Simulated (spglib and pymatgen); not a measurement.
## V5Ga3 structure problem

```
V5Ga3
1.0
    7.35134     0.00000     0.00000
   -3.67567     6.36645     0.00000
    0.00000     0.00000     4.90459
V Ga
10 6
Direct
  0.66667   0.33333   0.00000
  0.33333   0.66667   0.00000
  0.33333   0.66667   0.50000
  0.66667   0.33333   0.50000
  0.75690   0.75690   0.75000
  0.24310   0.24310   0.25000
  0.00000   0.75690   0.25000
  0.00000   0.24310   0.75000
  0.24310   0.00000   0.75000
  0.75690   0.00000   0.25000
  0.39421   0.39421   0.75000
  0.60579   0.60579   0.25000
  0.00000   0.39421   0.25000
  0.00000   0.60579   0.75000
  0.60579   0.00000   0.75000
  0.39421   0.00000   0.25000
```

**Question.** Compute the reciprocal basis b1, b2, b3 (a_i·b_j = 2π δ_ij).

**Answer.** rows in 1/Å:
```
0.8547  0.4935  0.0000
0.0000  0.9869  0.0000
0.0000  0.0000  1.2811
```

Zone volume 1.081 Å⁻³.

**Question.** Reduce the Γ-centred 5×5×7 Monkhorst–Pack mesh by symmetry and time reversal: how many points are left?

**Answer.** 20 of 175.

The structure is the DFT-relaxed one (GGA, GGA+U or r2SCAN) of Materials Project entry mp-1190304. Analysis: spglib and pymatgen, 0.01 Å.
